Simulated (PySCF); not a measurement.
Gas-phase reaction: 2 PH₂ + 6 PO₂ → 4 HPO₃ + P₄

Computed with PySCF (xtb for GFN2) and rigid-rotor harmonic-oscillator thermochemistry at 1 bar. † marks an energy on the PBE0/def2-TZVP geometry and frequencies; other levels use their own. MP2 and CCSD(T) freeze the core. Open shells (unrestricted): PH₂ (multiplicity 2), PO₂ (multiplicity 2); the rest are closed-shell singlets. GFN2 has no spin-polarisation term. PH₂, HPO₃: computed as isolated molecules; such fragments, hydroxides, amides, oligomers or adducts are transient or little studied in the gas. MP2 isn't extrapolated to the basis-set limit; its ΔH°(298 K) is -1165.4 kJ in def2-SVP and -1321.7 kJ in def2-TZVPP. CCSD(T) isn't extrapolated to the basis-set limit; its ΔH°(298 K) is -1098.7 kJ in def2-SVP and -1233.4 kJ in def2-TZVPP. The harmonic model lacks anharmonicity and excited electronic states, which grow with temperature; levels with a mode under 35 cm⁻¹ are left out. Internal rotation in HPO₃ is treated as a harmonic vibration of one conformer, which makes the entropy rough.

| level | ΔE electronic, kJ | ΔH°(298 K), kJ | ΔS°(298 K), J/K | ΔG°(1000 K), kJ |
|---|---|---|---|---|
| BLYP/def2-TZVP† | -1014 | -943 | -557 | -394 |
| CCSD(T)/def2-TZVPP† | -1304 | -1233 | -557 | -685 |
| GFN2-xTB | -1267 | -1211 | -544 | -682 |
| HF/def2-TZVP† | -1128 | -1057 | -557 | -508 |
| M06-2X/def2-TZVP† | -1429 | -1358 | -557 | -809 |
| MP2/def2-SVP† | -1236 | -1165 | -557 | -617 |
| MP2/def2-TZVPP† | -1393 | -1322 | -557 | -773 |
| PBE0/def2-TZVP | -1328 | -1257 | -557 | -708 |
| LDA/def2-TZVP† | -1469 | -1398 | -557 | -849 |
| ωB97M-V/def2-TZVP† | -1344 | -1273 | -557 | -724 |
| ωB97X-V/def2-TZVP† | -1332 | -1261 | -557 | -713 |
ΔH° is lowest at LDA/def2-TZVP† and highest at BLYP/def2-TZVP†. No reference value is set beside these.
